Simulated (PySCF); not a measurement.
Gas-phase reaction: SiH3 + F2 = SiHF2 + H2

Computed with PySCF and rigid-rotor harmonic-oscillator thermochemistry at 1 bar. † marks an energy on the PBE0/def2-TZVP geometry and frequencies. CCSD(T) freezes the core. Open shells (unrestricted): SiH3 (multiplicity 2), SiHF2 (multiplicity 2); the rest are closed-shell singlets. SiHF2: computed as isolated molecules; such fragments, hydroxides, amides, oligomers or adducts are transient or little studied in the gas. CCSD(T) isn't extrapolated to the basis-set limit; its ΔH°(298 K) is -706.2 kJ in def2-SVP and -767.4 kJ in def2-TZVPP. The harmonic model lacks anharmonicity and excited electronic states, which grow with temperature; levels with a mode under 35 cm⁻¹ are left out.

ΔH° and ΔS° at 298 K: CCSD(T)/def2-SVP† -706 kJ, -17 J/K; CCSD(T)/def2-TZVPP† -767 kJ, -17 J/K; PBE/def2-TZVP† -732 kJ, -17 J/K; PBE0/def2-QZVP† -765 kJ, -17 J/K; LDA/def2-TZVP† -760 kJ, -17 J/K.

### Question
With the heat capacities included, give log10 K (1 bar) at 600, 800, 1200, 1800, 2500 K from CCSD(T)/def2-SVP†, CCSD(T)/def2-TZVPP†, PBE/def2-TZVP†, PBE0/def2-QZVP†, LDA/def2-TZVP†.

### Answer
```csv
T (K),CCSD(T)/def2-SVP†,CCSD(T)/def2-TZVPP†,PBE/def2-TZVP†,PBE0/def2-QZVP†,LDA/def2-TZVP†
600,60.7,66.0,63.0,65.9,65.4
800,45.4,49.4,47.1,49.3,49.0
1200,30.1,32.8,31.3,32.7,32.5
1800,20.0,21.7,20.7,21.7,21.5
2500,14.3,15.5,14.8,15.5,15.4
```
